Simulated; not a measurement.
# Worked example: self-consistent single point of KTaO₃ (P1, 5 atoms in the cell) in the unnamed code

Level of theory: PBEsol, PAW files made with PBE (plane waves; the unnamed code).

Input as run:

Input for the unnamed code:
```yaml
# KTaO3
crystal:
  lattice:
    - [3.99488000, 0.00000000, 0.00000000]
    - [0.00000000, 3.99488000, 0.00000000]
    - [0.00000000, 0.00000000, 3.99488000]
  atoms:
    - { symbol: K, position: [0.49867200, 0.50232100, 0.50030100] }
    - { symbol: Ta, position: [-0.00008700, -0.00466300, 0.00301400] }
    - { symbol: O, position: [0.00007500, 0.50047000, -0.00617300] }
    - { symbol: O, position: [0.49555000, -0.00363700, 0.00923400] }
    - { symbol: O, position: [0.00579000, 0.00550900, 0.49362400] }
basis:
  ecutwfc: 420.0
kpoints:
  mp_grid: { grid: [4, 4, 4], shift: [0.5, 0.5, 0.5] }
hamiltonian:
  xc: pbesol
  pseudopotentials: { paw: { folder: ./paw }, kind: paw }
scf:
  occupations: { method: fixed }
output:
  forces: true
  eigenvalues: true
  stress: true
```

Output, abridged:

```
WARN dft: RAYON_NUM_THREADS=1 ignored (pool sized by the plan → 1); use --threads N
Pseudopotentials: kind: paw
Pseudopotential: K, paw, valence charge 9
Pseudopotential: Ta, paw, valence charge 13
Pseudopotential: O, paw, valence charge 6
Crystal: 5 atoms, lattice volume = 63.755 Å³
Basis set: ecut = 420 eV, 1237 PW (Γ), exchange–correlation on 54×54×54 points (8 copies of the dense FFT grid, shifted against one another)
Bands: 25, of which v1, the nominal top of the filled ones, is band 20 counted from 1 (19 counted from 0)
Symmetry: 1 space group operations
Space group: P1 (ITA 1), of the structure as read, at distance tolerance 4.0e-5 Å
k-points: 32 of 64 (time reversal used)
PAW frozen core: K, regenerated for the run's functional, and the local potential with it
PAW frozen core: Ta, regenerated for the run's functional, and the local potential with it
PAW frozen core: O, regenerated for the run's functional, and the local potential with it
Initial density: superposition of atomic densities (chi_scale 0.1, normalization cell, long waves kept (reshape's long-wave potential 0.00 eV rms))
Initial wavefunctions: pseudopotential atomic-orbital guess
Eigensolver: davidson
Functional: x = pbesol(κ = 0.804, μ = 0.12345679012345678), c = pbesol(β = 0.046)
SCF iter   1: F=—  HF=-13012.494184 eV  |F-HF|=—  |Δ(HF+E_count)|=         —  Δρ=5.49e-2  dr2=1.72e0  ethr=3.10e-3  ⟨swp⟩=4.2  Hψ=3406  notcnv=0  defer=84
all-band conjugate gradients solve this SCF's bands
preconditioner: auto → Resta (q_TF=auto, 2.524 Å⁻¹)
SCF iter   2: F=—  HF=-13012.139623 eV  |F-HF|=—  |Δ(HF+E_count)|=   3.55e-1  Δρ=2.85e-2  dr2=4.83e-1  ethr=3.10e-3  ⟨swp⟩=2.0  Hψ=1364  notcnv=0  defer=86
SCF iter   3: F=—  HF=-13012.032808 eV  |F-HF|=—  |Δ(HF+E_count)|=   1.07e-1  Δρ=4.96e-3  dr2=1.39e-2  ethr=1.21e-3  ⟨swp⟩=2.0  Hψ=1364  notcnv=0  defer=76
SCF iter   4: F=—  HF=-13012.033549 eV  |F-HF|=—  |Δ(HF+E_count)|=   7.41e-4  Δρ=1.82e-3  dr2=1.92e-3  ethr=3.47e-5  ⟨swp⟩=2.4  Hψ=1238  notcnv=0  defer=96
SCF iter   5: F=—  HF=-13012.033394 eV  |F-HF|=—  |Δ(HF+E_count)|=   1.55e-4  Δρ=1.02e-3  dr2=4.66e-4  ethr=4.81e-6  ⟨swp⟩=2.0  Hψ=1364  notcnv=0  defer=96
SCF iter   6: F=—  HF=-13012.033373 eV  |F-HF|=—  |Δ(HF+E_count)|=   2.13e-5  Δρ=3.47e-4  dr2=5.56e-5  ethr=1.16e-6  ⟨swp⟩=2.6  Hψ=1208  notcnv=0  defer=64
SCF iter   7: F=—  HF=-13012.032859 eV  |F-HF|=—  |Δ(HF+E_count)|=   5.14e-4  Δρ=7.54e-5  dr2=2.55e-6  ethr=1.39e-7  ⟨swp⟩=2.1  Hψ=1126  notcnv=0  defer=64
SCF iter   8: F=-13012.032859 eV  HF=-13012.032859 eV  |F-HF|=3.42e-8  |Δ(HF+E_count)|=   2.00e-7  Δρ=1.51e-5  dr2=9.07e-8  ethr=2.50e-10  ⟨swp⟩=10.7  Hψ=4477  notcnv=0
SCF 1 converged in 8 iterations: F = -13012.032859 eV  dr2 = 9.07e-8
SCF converged after 8 iterations
Free energy (F): -13012.032859 eV
Harris-Foulkes:  -13012.032859 eV  (|F-HF|=3.42e-8)
Internal energy: -13012.032859 eV  (E = F + TS)
E sigma→0 (E₀):  -13012.032859 eV
Fermi energy:    8.344287 eV
--- Per-component energies (eV) ---
  E_band       = -260.992867
  E_kinetic    = 1147.110794
  E_local      = -2220.525371  (includes V_loc(G=0)·N_el)
  E_nonlocal   = 164.769428
  E_hartree    = 790.756939
  E_xc         = -663.988927
  E_vxc        = -669.030842  (∫ρ·V_xc dr)
  E_paw        = -9414.471380  (= ΣΔE_a)
  E_vpaw       = -264.832849  (= ΣTr[D̂ρ^β])
  E_aug_tail   = 0.002490  (compensation charges beyond the density's cutoff)
  E_ewald      = -2816.114294
  E_core_change = 0.427462  (= ΣΔE_core)
  E_smearing   = -0.000000  (= −TS)
  E_closure    = 0.000000  (closes the sum)
  Σ components = -13012.032859   (vs F -13012.032859, Δ=0.00e0)
--- Forces (eV/Å), atoms counted from 1 ---
  atom   1  K      0.01533338    -0.07128542     0.00877952
  atom   2  Ta    -0.00401410     0.08855422    -0.04351399
  atom   3  O     -0.10972585     0.01812682    -0.01923123
  atom   4  O      0.31060544     0.06339691    -0.29610947
  atom   5  O     -0.21220765    -0.09880029     0.35006459
  max |Σ_I F_I| component: 1.06e-5 eV/Å
--- Stress (GPa, compression-positive) ---
       -1.461925       0.002327      -0.074977
        0.002327      -1.543576      -0.003127
       -0.074977      -0.003127      -1.261323
  P = ⅓ Tr σ = -1.4223 GPa (-14.223 kbar)
  The stress holds the Pulay correction. Without it, at fixed plane waves, as pw.x and ABINIT print it: P = -1.7711 GPa
--- Band table (eV; the first three rows and the last of 32) ---
  k-point 0: bands = ["-58.9016", "-25.4393", "-25.4343", "-25.4340", "-18.5822", "-8.7564", "-8.1024", "-8.0876", "-2.2278", "-2.2217", "-2.1400", "5.5238", "5.7184", "5.7706", "6.6063", "6.7335", "6.9198", "7.5700", "7.5809", "7.5952", "11.4363", [...]
  k-point 1: bands = ["-58.9016", "-25.4997", "-25.4316", "-25.4314", "-18.5646", "-8.6287", "-8.0734", "-7.4959", "-2.2272", "-2.1820", "-2.1001", "3.5327", "5.2593", "5.5753", "5.8237", "5.9364", "6.8062", "7.2263", "7.4725", "7.5166", "11.6216", [...]
  k-point 2: bands = ["-58.9016", "-25.4997", "-25.4316", "-25.4314", "-18.5646", "-8.6289", "-8.0733", "-7.4959", "-2.2268", "-2.1818", "-2.1007", "3.5369", "5.2599", "5.5862", "5.8131", "5.9293", "6.8074", "7.2239", "7.4687", "7.5191", "11.6228", [...]
  k-point 31: bands = ["-58.9016", "-25.4953", "-25.4363", "-25.4312", "-18.5646", "-8.6318", "-8.0741", "-7.4891", "-2.2271", "-2.1814", "-2.1010", "3.5366", "5.2583", "5.5987", "5.7861", "5.9259", "6.8023", "7.2207", "7.4728", "7.5274", "11.6382", [...]
```

The run converged in 8 iterations.

The starting cell comes from a database of computed structures (which also holds hypothetical and non-ambient phases and stackings), without a prior relaxation at this level. Its atoms were displaced at random from the sites of space group no. 221. Spin-orbit coupling is off. The unnamed code's pressure includes its estimate of the finite-basis (Pulay) stress. The shifted mesh does not hold Γ, so a gap read on it misses any band edge there.
